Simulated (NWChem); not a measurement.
# CH₅F₃Si₂; SMILES [Si](C[SiH3])(F)(F)F

```xyz
11

Si     0.0477     2.3333     0.0004
C     -1.0017     0.7476     0.0168
Si    -0.0240    -0.8155    -0.0014
F      0.3186    -1.2818    -1.4901
F     -0.7950    -2.0233     0.7068
F      1.3673    -0.6410     0.7682
H      0.7224     2.5079     1.3108
H      1.0764     2.2575    -1.0690
H     -0.8269     3.5085    -0.2560
H     -1.6352     0.7596     0.9128
H     -1.6751     0.7472    -0.8496
```
Atoms are numbered in this order, from 1.

Results from NWChem. Structure relaxed at the B3LYP/6-31G* (spherical d) level.

For level PBE0/aug-pcseg-1:

```yaml
orbital gap (eV): 9.22
```

Q: How do the values read with level PBE0/def2-TZVPP instead?

A: 
| Item | Value |
|---|---|
| orbital gap (eV) | 9.77 |
